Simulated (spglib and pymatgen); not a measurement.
A powder of Rb₃CrF₇ is tetragonal.

Simulated powder pattern, Cu Kα, λ = 1.54184 Å (kinematic, ideal powder, no thermal factors, no anomalous dispersion; the 18 strongest lines at most, above 1 %, up to 2θ = 90°):

| 2θ (°) | I/Imax (%) |
|---|---|
| 24.76 | 18 |
| 26.96 | 100 |
| 29.20 | 23 |
| 30.74 | 30 |
| 31.47 | 44 |
| 35.30 | 23 |
| 39.86 | 44 |
| 40.45 | 8.3 |
| 44.57 | 31 |
| 46.58 | 17 |
| 49.29 | 12 |
| 52.38 | 15 |
| 53.34 | 10 |
| 55.58 | 11 |
| 56.84 | 13 |
| 60.54 | 9.5 |
| 76.45 | 11 |
| 78.61 | 8.3 |

Q: Assign Miller indices and find the cell.

A: Centring P, a = 8.040 Å, b = 8.040 Å, c = 5.818 Å, α = 90.00°, β = 90.00°, γ = 90.00°. Lines: 24.76° (210), 26.96° (201), 29.20° (211), 30.74° (002), 31.47° (220), 35.30° (310), 39.86° (212), 40.45° (320), 44.57° (222), 46.58° (410), 49.29° (411), 52.38° (203), 53.34° (421), 55.58° (402), 56.84° (412), 60.54° (422), 76.45° (532), 78.61° (602). The structure behind the pattern has space group P4/mbm (No. 127); the lines alone need not fix it.

Coordinates from mp-20919 of the Materials Project (computed, not measured). Worked out with spglib and pymatgen to 0.01 Å.
